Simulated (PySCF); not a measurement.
Gas-phase reaction: 2 B + 3 C₂H₆ → 2 B(CH₃)₃

Method: PySCF energies plus ideal-gas RRHO corrections (1 bar). † marks an energy on the PBE0/def2-TZVP geometry and frequencies; other levels use their own. CCSD(T) freezes the core. Open shells (unrestricted): B (multiplicity 2); the rest are closed-shell singlets. Spin-orbit splitting is ignored; it lowers the true energy and changes the entropy of B. CCSD(T) isn't extrapolated to the basis-set limit.

PBE0/def2-SVP† gives ΔH°(298 K) = -1189 kJ.

Task: What do PBE0/def2-TZVP, LDA/def2-TZVP†, CCSD(T)/def2-SVP† give?

Result: PBE0/def2-TZVP: -1164 kJ; LDA/def2-TZVP†: -1326 kJ; CCSD(T)/def2-SVP†: -1069 kJ. For scale, ΔH°(298 K) is -1189 kJ at this level, -1156 kJ at ωB97M-V/def2-TZVP†, and runs from -1326 to -927 kJ over the 18 levels computed.
